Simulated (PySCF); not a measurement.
The scaffold formyl-X carries different groups X. Gas-phase values, no solvent. One relaxed conformer stands for each flexible species; it need not be the lowest. Strings in code marks are SMILES.

The numbers are results of PBE-D3(BJ)/def2-TZVP // B3LYP-D3(BJ)/def2-TZVP in PySCF, not measurements. Excitations are Tamm–Dancoff values on a coarser integration grid. The basis has no diffuse functions, so Rydberg states are missing or too high.

```
species                                                 HOMO–LUMO gap (eV)  T1 excitation (TDA) (eV)
------------------------------------------------------  ------------------  ------------------------
X = H (`O=C`)                                                         3.65                      3.21
X = methyl (`C(=O)C`)                                                 3.98                      3.58
X = ethyl                                                                ?                      3.49
X = hydroxy                                                           5.53                      5.16
X = methoxy (`COC=O` (C–O–C–O torsion 0°))                            5.52                         ?
X = cyano                                                             3.28                         ?
X = acetyl (`CC(C=O)=O` (O–C–C–O torsion 180°))                       2.06                      1.73
X = germyl                                                               ?                      2.60
X = carbamoyl (`NC(=O)C=O` (O–C–C–O torsion 180°))                    2.56                         ?
X = difluoromethyl (`O=CC(F)F` (O–C–C–F torsion 122°))                3.59                      3.18
X = cyanomethyl (`N#CCC=O`)                                           3.92                      3.53
X = thioformyl                                                        1.29                         ?
```

Task: Complete the blanks.

Result: 
- X = ethyl, HOMO–LUMO gap (eV): 3.88
- X = methoxy (`COC=O` (C–O–C–O torsion 0°)), T1 excitation (TDA) (eV): 5.15
- X = cyano, T1 excitation (TDA) (eV): 2.89
- X = germyl, HOMO–LUMO gap (eV): 3.01
- X = carbamoyl (`NC(=O)C=O` (O–C–C–O torsion 180°)), T1 excitation (TDA) (eV): 2.26
- X = thioformyl, T1 excitation (TDA) (eV): 0.99
